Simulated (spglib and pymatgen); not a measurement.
Space group P6₃/mmc (No. 194); a = b = 4.089 Å, c = 14.331 Å, α = β = 90.00°, γ = 120.00°

| atom | site | symmetry | x | y | z |
|---|---|---|---|---|---|
| Tb | 4f | 3m. | 0.3333 | 0.6667 | 0.1176 |
| Ni | 2b | -6m2 | 0.0000 | 0.0000 | 0.2500 |
| As | 2a | -3m. | 0.0000 | 0.0000 | 0.0000 |
| As | 2d | -6m2 | 0.6667 | 0.3333 | 0.2500 |

### Question
Generate every atomic position in the conventional cell.

### Answer
10 atoms, in fractional coordinates:

```csv
atom,x,y,z
Tb,0.3333,0.6667,0.1176
Tb,0.3333,0.6667,0.3824
Tb,0.6667,0.3333,0.6176
Tb,0.6667,0.3333,0.8824
Ni,0.0000,0.0000,0.2500
Ni,0.0000,0.0000,0.7500
As,0.0000,0.0000,0.0000
As,0.0000,0.0000,0.5000
As,0.3333,0.6667,0.7500
As,0.6667,0.3333,0.2500
```

Structure: Materials Project mp-1079205, relaxed with DFT. By spglib and pymatgen, symprec 0.01 Å.
